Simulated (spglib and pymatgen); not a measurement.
**Sr₂LiFe₂N₃ structure problem**

```
Sr2LiFe2N3
1.0
    3.26954    -5.62861     0.00000
    3.26954     5.62861     0.00000
   -0.25049     0.00000     6.54612
Li Sr Fe N
2 4 4 6
Cartesian
  3.20692   3.45844   1.63653
  3.08168  -3.45844   4.90959
  4.89467   0.79228   0.65016
  1.39392  -0.79228   5.89596
  1.51917   0.79228   2.62290
  4.76943  -0.79228   3.92322
  2.18087   2.29051   5.87115
  4.10773  -2.29051   0.67497
  3.98248   2.29051   3.94803
  2.30612  -2.29051   2.59809
  3.20692  -1.00876   1.63653
  3.08168   1.00876   4.90959
  5.49882   1.58029   3.16898
  0.78977  -1.58029   3.37714
  0.91502   1.58029   0.10408
  5.37358  -1.58029   6.44204
```

Question: Compute the reciprocal basis b1, b2, b3 (a_i·b_j = 2π δ_ij).

Answer: rows in 1/Å:
```
 0.9609  -0.5581   0.0368
 0.9609   0.5581   0.0368
 0.0000   0.0000   0.9598
```

Zone volume 1.030 Å⁻³.

Question: Reduce the Γ-centred 4×4×4 Monkhorst–Pack mesh by symmetry and time reversal: how many points are left?

Answer: 24 of 64.

Structure: Materials Project mp-8923, relaxed with DFT. Analysis: spglib and pymatgen, 0.01 Å.
